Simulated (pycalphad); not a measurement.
CALPHAD calculation (pycalphad, COST 507 light-alloy database (1999)), 1 atm. The database dates from 1999; later assessments differ in places, in temperatures and in the compounds included. Amounts are mole fractions of atoms. Kinetics are ignored, which matters at the lower temperatures.

### Question
Give the equilibrium state of Fe-25.09Ti (wt.%) at 590 K.

### Answer
```
T = 590.00 K, P = 101325 Pa, N = 1 mol of atoms
G = -40627 J/mol, H = -12534 J/mol, S = 47.62 J/(mol K)  (SER reference)
chemical potentials (J/mol): Fe -19072, Ti -95780
phase             fraction      x(Fe)      x(Ti)
LAVES_C14           0.8466     0.6684     0.3316
BCC_A2              0.1534     0.9984     0.0016
```

### Question
Give the equilibrium state of Fe-25.09Ti (wt.%) at 1670 K.

### Answer
```
T = 1670.00 K, P = 101325 Pa, N = 1 mol of atoms
G = -114050 J/mol, H = 32492 J/mol, S = 87.75 J/(mol K)  (SER reference)
chemical potentials (J/mol): Fe -101767, Ti -145477
phase             fraction      x(Fe)      x(Ti)
LAVES_C14           0.6313     0.6934     0.3066
LIQUID              0.3687     0.7628     0.2372
```

Database names, with the compositions (at.%) that they take in these runs: LAVES_C14: Fe 67-72 Ti 28-33. BCC_A2 is bcc.
